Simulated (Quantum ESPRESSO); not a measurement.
# TaCrB4 with and without spin polarisation

Does TaCrB4 keep a moment from a parallel start?

Calculated with Quantum ESPRESSO 7.5; PBE; plane waves with GBRV 1.5 PBE potentials, no spin-orbit coupling.

## Step 1: Set-up

The structure is hexagonal, space group P6/mmm (No. 191). The conventional cell has a = 3.069 Å, b = 3.069 Å, c = 6.208 Å, α = 90.00°, β = 90.00°, γ = 120.00°. Ta has 12 B at 2.42 Å nearest. Nearest to Cr lie 12 B at 2.29 Å. B has 3 B at 1.77 Å and 3 Cr at 2.29 Å and 3 Ta at 2.42 Å nearest. Farther neighbours are not listed.

The cell comes from Materials Project 2023-11-01, a database of computed structures, and need not be the stable phase.

## Step 2: Run 1, typed as ferro +

The signs are those of the starting moments on the seeded atoms, the atoms that are given a moment.

pw.in

```
&CONTROL
  calculation = 'scf'
  prefix = 'pwscf'
  outdir = './tmp'
  pseudo_dir = './pseudo'
  disk_io = 'nowf'
/
&SYSTEM
  ibrav = 0
  nat = 6
  ntyp = 3
  ecutwfc = 40
  ecutrho = 280
  nbnd = 30
  occupations = 'smearing'
  smearing = 'fd'
  degauss = 0.00999582
  nspin = 2
  starting_magnetization(1) = 0
  starting_magnetization(2) = 0.1786
  starting_magnetization(3) = 0
/
&ELECTRONS
  conv_thr = 1.2d-08
  electron_maxstep = 150
  mixing_beta = 0.3
/
ATOMIC_SPECIES
Ta    180.9479 ta_pbe_v1.uspp.F.UPF
Cr     51.9961 cr_pbe_v1.5.uspp.F.UPF
B      10.8100 b_pbe_v1.4.uspp.F.UPF
CELL_PARAMETERS angstrom
   3.0688005373    0.0000000000    0.0000000000
  -1.5344002687    2.6576592245    0.0000000000
   0.0000000000    0.0000000000    6.2077670000
ATOMIC_POSITIONS crystal
Ta      0.0000000000    0.0000000000    0.5000000000
Cr      0.0000000000    0.0000000000    0.0000000000
B       0.3333333300    0.6666666700    0.7665540000
B       0.3333333300    0.6666666700    0.2334460000
B       0.6666666700    0.3333333300    0.7665540000
B       0.6666666700    0.3333333300    0.2334460000
K_POINTS automatic
10 10 6 0 0 0
```

Command:

```console
OMP_NUM_THREADS=1 mpirun -n 2 pw.x -nk 2 -in pw.in > pw.out
```

What it wrote:

```text
Program PWSCF v.7.5 starts

     Message from routine setup:
     using ibrav=0 with symmetry is DISCOURAGED, use correct ibrav instead

     K-points division:     npool     =       2
     Subspace diagonalization in iterative solution of the eigenvalue problem:

     G-vector sticks info
     --------------------
     sticks:   dense  smooth     PW     G-vecs:    dense   smooth      PW
     Sum         649     367    121                27051    11669    2055

     Using Slab Decomposition

     bravais-lattice index     =            0
     lattice parameter (alat)  =       5.7992  a.u.
     unit-cell volume          =     341.6646 (a.u.)^3
     number of atoms/cell      =            6
     number of atomic types    =            3
     number of electrons       =        39.00
     number of Kohn-Sham states=           30
     kinetic-energy cutoff     =      40.0000  Ry
     charge density cutoff     =     280.0000  Ry
     scf convergence threshold =      1.2E-08
     mixing beta               =       0.3000
     number of iterations used =            8  plain     mixing
     Exchange-correlation=  SLA  PW   PBX  PBC
                           (   1   4   3   4   0   0   0)

     celldm(1)=   5.799193  celldm(2)=   0.000000  celldm(3)=   0.000000
     celldm(4)=   0.000000  celldm(5)=   0.000000  celldm(6)=   0.000000

     crystal axes: (cart. coord. in units of alat)
               a(1) = (   1.000000   0.000000   0.000000 )
               a(2) = (  -0.500000   0.866025   0.000000 )
               a(3) = (   0.000000   0.000000   2.022864 )

     reciprocal axes: (cart. coord. in units 2 pi/alat)
               b(1) = (  1.000000  0.577350 -0.000000 )
               b(2) = (  0.000000  1.154701  0.000000 )
               b(3) = (  0.000000 -0.000000  0.494349 )

     PseudoPot. # 1 for Ta read from file:
     ta_pbe_v1.uspp.F.UPF
     Pseudo is Ultrasoft + core correction, Zval = 13.0
     Generated by new atomic code, or converted to UPF format
     Using radial grid of  921 points,  7 beta functions with:
                l(1) =   0
                l(2) =   0
                l(3) =   1
                l(4) =   1
                l(5) =   2
                l(6) =   2
                l(7) =   3
     Q(r) pseudized with  6 coefficients,  rinner =    1.300   1.300   1.300
                                                       1.300   1.300   1.300
                                                       1.300

     PseudoPot. # 2 for Cr read from file:
     cr_pbe_v1.5.uspp.F.UPF
     Pseudo is Ultrasoft + core correction, Zval = 14.0
     Generated by new atomic code, or converted to UPF format
     Using radial grid of  857 points,  6 beta functions with:
                l(1) =   0
                l(2) =   0
                l(3) =   1
                l(4) =   1
                l(5) =   2
                l(6) =   2
     Q(r) pseudized with  8 coefficients,  rinner =    0.950   0.950   0.950
                                                       0.950   0.950

     PseudoPot. # 3 for B  read from file:
     b_pbe_v1.4.uspp.F.UPF
     Pseudo is Ultrasoft + core correction, Zval =  3.0
     Generated by new atomic code, or converted to UPF format
     Using radial grid of  781 points,  4 beta functions with:
                l(1) =   0
                l(2) =   0
                l(3) =   1
                l(4) =   1
     Q(r) pseudized with  8 coefficients,  rinner =    1.100   1.100   1.100

     atomic species   valence    mass     pseudopotential
     Ta               13.00   180.94790     Ta( 1.00)
     Cr               14.00    51.99610     Cr( 1.00)
     B                 3.00    10.81000     B ( 1.00)

     Starting magnetic structure
     atomic species   magnetization
     Ta              0.000
     Cr              0.179
     B               0.000

     24 Sym. Ops., with inversion, found

   Cartesian axes

     site n.     atom                  positions (alat units)
         1        Ta     tau(   1) = (   0.0000000   0.0000000   1.0114321  )
         2        Cr     tau(   2) = (   0.0000000   0.0000000   0.0000000  )
         3        B      tau(   3) = (  -0.0000000   0.5773503   1.5506347  )
         4        B      tau(   4) = (  -0.0000000   0.5773503   0.4722296  )
         5        B      tau(   5) = (   0.5000000   0.2886751   1.5506347  )
         6        B      tau(   6) = (   0.5000000   0.2886751   0.4722296  )

     number of k points=    56  Fermi-Dirac smearing, width (Ry)=  0.0100
                       cart. coord. in units 2pi/alat
        k(    1) = (   0.0000000   0.0000000   0.0000000), wk =   0.0016667
        k(    2) = (   0.0000000   0.0000000   0.0823914), wk =   0.0033333
        k(    3) = (   0.0000000   0.0000000   0.1647828), wk =   0.0033333
        k(    4) = (   0.0000000   0.0000000  -0.2471743), wk =   0.0016667
        k(    5) = (   0.0000000   0.1154701   0.0000000), wk =   0.0100000
        [... 51 further k-points ...]

     Dense  grid:    27051 G-vectors     FFT dimensions: (  32,  32,  64)

     Smooth grid:    11669 G-vectors     FFT dimensions: (  24,  24,  48)

     Check: negative core charge=   -0.000003
     Generating pointlists ...
     new r_m :   0.3259 (alat units)  1.8898 (a.u.) for type    1
     new r_m :   0.3077 (alat units)  1.7843 (a.u.) for type    2
     new r_m :   0.2382 (alat units)  1.3811 (a.u.) for type    3

     Initial potential from superposition of free atoms

     starting charge      37.9977, renormalised to      39.0000

     negative rho (up, down):  4.917E-02 4.887E-02
     Starting wfcs are   39 randomized atomic wfcs

     Self-consistent Calculation

     iteration #  1     ecut=    40.00 Ry     beta= 0.30
     Davidson diagonalization with overlap
     ethr =  1.00E-02,  avg # of iterations =  3.1

     negative rho (up, down):  4.901E-02 4.930E-02

     total energy              =    -341.47599501 Ry
     estimated scf accuracy    <       5.48748466 Ry

     total magnetization       =     1.95 Bohr mag/cell
     absolute magnetization    =     2.20 Bohr mag/cell

     iteration #  2     ecut=    40.00 Ry     beta= 0.30
     Davidson diagonalization with overlap
     ethr =  1.00E-02,  avg # of iterations =  3.3

     negative rho (up, down):  4.931E-02 4.957E-02

     total energy              =    -341.54633021 Ry
     estimated scf accuracy    <      18.77036630 Ry

     total magnetization       =     0.11 Bohr mag/cell
     absolute magnetization    =     0.22 Bohr mag/cell

     iteration #  3     ecut=    40.00 Ry     beta= 0.30
     Davidson diagonalization with overlap
     ethr =  1.00E-02,  avg # of iterations =  2.3

     negative rho (up, down):  4.947E-02 5.017E-02

     total energy              =    -343.11477335 Ry
     estimated scf accuracy    <       0.53663365 Ry

     total magnetization       =     2.01 Bohr mag/cell
     absolute magnetization    =     2.22 Bohr mag/cell

     [... further iterations left out ...]

     iteration # 13     ecut=    40.00 Ry     beta= 0.30
     Davidson diagonalization with overlap
     ethr =  1.45E-08,  avg # of iterations =  1.4

     negative rho (up, down):  5.009E-02 5.160E-02

     total energy              =    -343.17867391 Ry
     estimated scf accuracy    <       0.00000017 Ry

     total magnetization       =     1.74 Bohr mag/cell
     absolute magnetization    =     1.99 Bohr mag/cell

     iteration # 14     ecut=    40.00 Ry     beta= 0.30
     Davidson diagonalization with overlap
     ethr =  4.25E-10,  avg # of iterations =  3.4

     negative rho (up, down):  5.009E-02 5.160E-02

     total energy              =    -343.17867438 Ry
     estimated scf accuracy    <       0.00000019 Ry

     total magnetization       =     1.74 Bohr mag/cell
     absolute magnetization    =     1.99 Bohr mag/cell

     iteration # 15     ecut=    40.00 Ry     beta= 0.30
     Davidson diagonalization with overlap
     ethr =  4.25E-10,  avg # of iterations =  1.3

     negative rho (up, down):  5.009E-02 5.160E-02

     total energy              =    -343.17867438 Ry
     estimated scf accuracy    <       0.00000005 Ry

     total magnetization       =     1.74 Bohr mag/cell
     absolute magnetization    =     1.99 Bohr mag/cell

     iteration # 16     ecut=    40.00 Ry     beta= 0.30
     Davidson diagonalization with overlap
     ethr =  1.38E-10,  avg # of iterations =  2.0

     negative rho (up, down):  5.009E-02 5.160E-02

     Magnetic moment per site  (integrated on atomic sphere of radius R)
     atom   1 (R=0.326)  charge=  9.5759  magn= -0.0197
     atom   2 (R=0.308)  charge= 11.8283  magn=  1.6235
     atom   3 (R=0.238)  charge=  1.4264  magn= -0.0044
     atom   4 (R=0.238)  charge=  1.4264  magn= -0.0044
     atom   5 (R=0.238)  charge=  1.4264  magn= -0.0044
     atom   6 (R=0.238)  charge=  1.4264  magn= -0.0044

     End of self-consistent calculation

     Number of k-points >= 100: set verbosity='high' to print the bands.

     the Fermi energy is    18.1697 ev

!    total energy              =    -343.17867440 Ry
     estimated scf accuracy    <          1.8E-09 Ry
     smearing contrib. (-TS)   =      -0.01176314 Ry
     internal energy E=F+TS    =    -343.16691127 Ry

     The total energy is F=E-TS. E is the sum of the following terms:
     one-electron contribution =     -79.90106927 Ry
     hartree contribution      =      63.20392831 Ry
     xc contribution           =     -77.14709316 Ry
     ewald contribution        =    -249.32267715 Ry

     total magnetization       =     1.74 Bohr mag/cell
     absolute magnetization    =     1.99 Bohr mag/cell

     convergence has been achieved in  16 iterations

=------------------------------------------------------------------------------=
   JOB DONE.
=------------------------------------------------------------------------------=
```

Elapsed: 47 s, on 2 MPI ranks of Intel Xeon Platinum 8488C (Sapphire Rapids), shared host; peak memory 0.36 GiB.

Spin moment in the atom's sphere by atom:

| atom | spin moment in the atom's sphere (μB) |
| --- | --- |
| Ta1 | -0.02 |
| Cr2 | 1.62 |
| B3 | 0.00 |
| B4 | 0.00 |
| B5 | 0.00 |
| B6 | 0.00 |

Numbers from this step:

```
smearing term TS       : 0.1600 eV
magnetization          : 1.74 μB
absolute magnetization : 1.987 μB
final state            : ferromagnetic
```

Spin density in the ac plane at fractional y = 0.000, with atoms of Ta and Cr within 0.2 Å of it.

Ten even steps from '0' (0.0 e/Å³) to '9' (2.2 e/Å³), each cell a mean:
```
9642100000001246
6410000000000014
2100000000000001
0000000000000000
0000000000000000
0000000000000000
0000000000000000
0000000000000000
0000000000000000
0000000000000000
0000000000000000
0000000000000000
0000000000000000
0000000000000000
0000000000000000
0000000000000000
0000000000000000
0000000000000000
0000000000000000
0000000000000000
1100000000000001
5310000000000013
9631000000000136
8973100000001379
```
Columns run along a (3.1 Å), rows up along c (6.2 Å). Atoms in or near the plane, at fractional coordinates: Ta at (0.00, 0.50), Cr at (0.00, 0.00).

Valence density in the ac plane at fractional y = 0.000, with atoms of Ta and Cr within 0.2 Å of it. It is the smooth field of the valence electrons, not physical close to the nuclei.

Ten even steps from '0' (-5 e/Å³) to '9' (14 e/Å³), each cell a mean:
```
8974322222223479
7643222222222346
3332222222222233
2222222222222222
2222222222222222
2222222222222222
2222222222222222
2222222222222222
3332222222222233
4443222222222344
3454322222223454
0254322222223452
2454322222223454
4443322222223344
3332222222222233
2222222222222222
2222222222222222
2222222222222222
2222222222222222
2222222222222222
3222222222222222
6533222222222335
9963322222223369
3994322222223499
```
Columns run along a (3.1 Å), rows up along c (6.2 Å). Atoms in or near the plane, at fractional coordinates: Ta at (0.00, 0.50), Cr at (0.00, 0.00).

## Step 3: Run 2, typed as no spin polarisation

pw.in, as its differences from that of step 2:

```diff
@@ -13,3 +13,3 @@
   ecutrho = 280
-  nbnd = 30
+  nbnd = 29
   occupations = 'smearing'
@@ -17,6 +17,2 @@
   degauss = 0.00999582
-  nspin = 2
-  starting_magnetization(1) = 0
-  starting_magnetization(2) = 0.1786
-  starting_magnetization(3) = 0
 /
```

What it wrote:

```text
[banner, memory and clock lines left out]
Program PWSCF v.7.5 starts

     Message from routine setup:
     using ibrav=0 with symmetry is DISCOURAGED, use correct ibrav instead

     bravais-lattice index     =            0
     lattice parameter (alat)  =       5.7992  a.u.
     unit-cell volume          =     341.6646 (a.u.)^3
     number of atoms/cell      =            6
     number of atomic types    =            3
     number of electrons       =        39.00
     number of Kohn-Sham states=           29
     kinetic-energy cutoff     =      40.0000  Ry
     charge density cutoff     =     280.0000  Ry
     scf convergence threshold =      1.2E-08
     mixing beta               =       0.3000
     number of iterations used =            8  plain     mixing
     Exchange-correlation=  SLA  PW   PBX  PBC
                           (   1   4   3   4   0   0   0)

     celldm(1)=   5.799193  celldm(2)=   0.000000  celldm(3)=   0.000000
     celldm(4)=   0.000000  celldm(5)=   0.000000  celldm(6)=   0.000000

     crystal axes: (cart. coord. in units of alat)
               a(1) = (   1.000000   0.000000   0.000000 )
               a(2) = (  -0.500000   0.866025   0.000000 )
               a(3) = (   0.000000   0.000000   2.022864 )

     reciprocal axes: (cart. coord. in units 2 pi/alat)
               b(1) = (  1.000000  0.577350 -0.000000 )
               b(2) = (  0.000000  1.154701  0.000000 )
               b(3) = (  0.000000 -0.000000  0.494349 )

     PseudoPot. # 1 for Ta read from file:
     ta_pbe_v1.uspp.F.UPF
     Pseudo is Ultrasoft + core correction, Zval = 13.0

     PseudoPot. # 2 for Cr read from file:
     cr_pbe_v1.5.uspp.F.UPF
     Pseudo is Ultrasoft + core correction, Zval = 14.0

     PseudoPot. # 3 for B  read from file:
     b_pbe_v1.4.uspp.F.UPF
     Pseudo is Ultrasoft + core correction, Zval =  3.0

     atomic species   valence    mass     pseudopotential
     Ta               13.00   180.94790     Ta( 1.00)
     Cr               14.00    51.99610     Cr( 1.00)
     B                 3.00    10.81000     B ( 1.00)

     24 Sym. Ops., with inversion, found

   Cartesian axes

     site n.     atom                  positions (alat units)
         1        Ta     tau(   1) = (   0.0000000   0.0000000   1.0114321  )
         2        Cr     tau(   2) = (   0.0000000   0.0000000   0.0000000  )
         3        B      tau(   3) = (  -0.0000000   0.5773503   1.5506347  )
         4        B      tau(   4) = (  -0.0000000   0.5773503   0.4722296  )
         5        B      tau(   5) = (   0.5000000   0.2886751   1.5506347  )
         6        B      tau(   6) = (   0.5000000   0.2886751   0.4722296  )

     number of k points=    56  Fermi-Dirac smearing, width (Ry)=  0.0100
                       cart. coord. in units 2pi/alat
        k(    1) = (   0.0000000   0.0000000   0.0000000), wk =   0.0033333
        k(    2) = (   0.0000000   0.0000000   0.0823914), wk =   0.0066667
        k(    3) = (   0.0000000   0.0000000   0.1647828), wk =   0.0066667
        k(    4) = (   0.0000000   0.0000000  -0.2471743), wk =   0.0033333
        k(    5) = (   0.0000000   0.1154701   0.0000000), wk =   0.0200000
        [... 51 further k-points ...]

     Dense  grid:    27051 G-vectors     FFT dimensions: (  32,  32,  64)

     Smooth grid:    11669 G-vectors     FFT dimensions: (  24,  24,  48)

     Check: negative core charge=   -0.000003

     Initial potential from superposition of free atoms

     starting charge      37.9977, renormalised to      39.0000

     negative rho (up, down):  9.804E-02 0.000E+00
     Starting wfcs are   39 randomized atomic wfcs

     Self-consistent Calculation

     iteration #  1     ecut=    40.00 Ry     beta= 0.30
     Davidson diagonalization with overlap
     ethr =  1.00E-02,  avg # of iterations =  3.0

     negative rho (up, down):  9.830E-02 0.000E+00

     total energy              =    -341.37313030 Ry
     estimated scf accuracy    <       5.68678825 Ry

     iteration #  2     ecut=    40.00 Ry     beta= 0.30
     Davidson diagonalization with overlap
     ethr =  1.00E-02,  avg # of iterations =  3.6

     negative rho (up, down):  9.888E-02 0.000E+00

     total energy              =    -341.56090690 Ry
     estimated scf accuracy    <      19.64105329 Ry

     [... further iterations left out ...]

     iteration # 13     ecut=    40.00 Ry     beta= 0.30
     Davidson diagonalization with overlap
     ethr =  1.15E-09,  avg # of iterations =  1.9

     negative rho (up, down):  1.017E-01 0.000E+00

     total energy              =    -343.17117385 Ry
     estimated scf accuracy    <       0.00000002 Ry

     iteration # 14     ecut=    40.00 Ry     beta= 0.30
     Davidson diagonalization with overlap
     ethr =  4.53E-11,  avg # of iterations =  2.1

     negative rho (up, down):  1.017E-01 0.000E+00

     End of self-consistent calculation

     [... lines left out ...]
     the Fermi energy is    18.2384 ev

!    total energy              =    -343.17117385 Ry
     estimated scf accuracy    <          8.6E-10 Ry
     smearing contrib. (-TS)   =      -0.01548466 Ry
     internal energy E=F+TS    =    -343.15568919 Ry

     The total energy is F=E-TS. E is the sum of the following terms:
     one-electron contribution =     -79.78872902 Ry
     hartree contribution      =      63.00613281 Ry
     xc contribution           =     -77.05041583 Ry
     ewald contribution        =    -249.32267715 Ry

     convergence has been achieved in  14 iterations
```

It took 24 s on 2 MPI ranks; peak memory 0.27 GiB; 47 s of CPU time.

This step gave:

* smearing term TS: 0.2107 eV
* final state: non-magnetic (no spin polarisation)

## Step 4: Ranking

An order is kept where moments of 0.15 μB or more survive with the typed signs; meshes match where a doubled cell samples the same k points as the first cell.

Orders:

| start | final state | typed order kept | energy over the lowest (meV a seeded atom) | largest site moment (μB) | net moment (μB a cell of the first run) | mesh matched | CPU time (s) |
| --- | --- | --- | --- | --- | --- | --- | --- |
| ferro + | ferromagnetic | yes | 0 | 1.624 | 1.74 | yes | 94.01 |
| no spin polarisation | non-magnetic | - | 102 | 0 | 0 | yes | 46.9 |

(Part 1 of 2 ends here.)

[Logs and program files are shortened in this print: banners, set-up blocks, solver, clock and traceback lines can be left out without a mark of their own.]

[Logs are printed without paths, hosts, clocks, repeated set-up lines and the standing remarks that a program may print on its own settings, such as how far it seeks lower states.]

[Hosts, paths, dates, database ids (printed as entryN), source tags and the programs' standing remarks are cut or masked in the printed files.]

[Where a cell is said to come from a database of computed structures, the database is the Materials Project.]
